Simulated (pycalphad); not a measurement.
**Freezing of Mg-Al-Cu alloys with rising Al**

CALPHAD calculation (pycalphad, COST 507 light-alloy database (1999)), 1 atm. The data set is of 1999 and partly superseded. Phase fractions are per mole of atoms.

Scheil-Gulliver runs (no diffusion in the solid, steps of 2 K) beside full equilibrium.

| alloy | liquidus (K) | Scheil, half solid (K) | Scheil, 80 % solid (K) | Scheil, invariant end (K) | liquid left at that end | equilibrium solidus (K) |
|---|---|---|---|---|---|---|
| Mg-0.5522Al-9.864Cu (wt.%) | 886 | 848 | at the invariant end | 754 | 0.21 | 754 |
| Mg-1.104Al-9.859Cu (wt.%) | 884 | 845 | 771 | 754 | 0.15 | 754 |
| Mg-1.655Al-9.854Cu (wt.%) | 881 | 842 | 785 | 754 | 0.10 | 754 |
| Mg-8.763Al-9.784Cu (wt.%) | 849 | 789 | 762 | 698 | 0.05 | 762 |
